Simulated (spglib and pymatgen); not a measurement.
Total pair distribution g(r) of the ideal crystal, all pairs weighted alike, broadened by a Gaussian of σ = 0.08 Å:

```csv
r (Å),g(r)
2.1,0.00
2.2,0.04
2.3,0.60
2.4,2.88
2.5,5.63
2.6,5.21
2.7,2.27
2.8,0.64
2.9,0.07
3.0,0.00
3.1,0.00
3.2,0.00
3.3,0.06
3.4,0.43
3.5,0.83
3.6,1.28
3.7,1.30
3.8,0.39
3.9,0.04
4.0,0.20
4.1,0.55
4.2,0.51
4.3,1.47
4.4,3.11
4.5,2.79
4.6,1.01
4.7,0.69
4.8,1.69
4.9,1.72
5.0,0.87
5.1,1.02
5.2,0.80
5.3,0.14
5.4,0.01
5.5,0.03
5.6,0.47
5.7,1.52
5.8,1.20
5.9,0.49
6.0,1.07
```

Task: Which structure gives this pair distribution?
A. NbCo2, Fd-3m, origin choice 1 (No. 227), a = b = c = 6.7917 Å, α = β = γ = 90.00°
B. NbP, I4₁md (No. 109), a = b = 3.3498 Å, c = 11.4802 Å, α = β = γ = 90.00°
C. NbO2, P4₂/mnm (No. 136), a = b = 4.9773 Å, c = 2.9278 Å, α = β = γ = 90.00°
D. NbCo3, P6₃/mmc (No. 194), a = b = 5.1416 Å, c = 4.1179 Å, α = β = 90.00°, γ = 120.00°

Result: D, NbCo3, P6₃/mmc (No. 194), a = b = 5.1416 Å, c = 4.1179 Å, α = β = 90.00°, γ = 120.00°

Other candidates: NbO2, DFT-relaxed, Materials Project mp-2533; NbP, DFT-relaxed, Materials Project mp-9339; NbCo2, DFT-relaxed, Materials Project mp-670.

The structure is the DFT-relaxed one (GGA, GGA+U or r2SCAN) of Materials Project entry mp-977426. (spglib and pymatgen; tolerance 0.01 Å.)
